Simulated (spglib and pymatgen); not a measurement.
## ScCu4Sn in F-43m

```cif
data_Cu16Sc4Sn4
_chemical_formula_sum 'Sc4 Cu16 Sn4'
_space_group_name_H-M_alt 'F-43m'
_space_group_IT_number 216
_space_group_name_Hall 'F -4 2 3'
_cell_length_a 7.10488
_cell_length_b 7.10488
_cell_length_c 7.10488
_cell_angle_alpha 90.000
_cell_angle_beta 90.000
_cell_angle_gamma 90.000
loop_
_atom_site_label
_atom_site_type_symbol
_atom_site_symmetry_multiplicity
_atom_site_Wyckoff_symbol
_atom_site_fract_x
_atom_site_fract_y
_atom_site_fract_z
_atom_site_occupancy
Sc1 Sc 4 a 0.00000 0.00000 0.00000 1
Cu1 Cu 16 e 0.37444 0.37444 0.37444 1
Sn1 Sn 4 d 0.75000 0.75000 0.75000 1
```

How many optical modes are there at Γ, of which symmetry, and which show in IR and Raman spectra?

Point group -43m, 6 atoms in the primitive cell, 18 modes. Γ = A1 + E + T1 + 4T2. Acoustic: T2. IR active: 3T2. Raman active: A1 + E + 3T2. Silent: T1. (Labels as in phonopy's character tables, standard setting.)

Coordinates from mp-1072944 of the Materials Project (computed, not measured). Worked out with spglib and pymatgen to 0.01 Å.
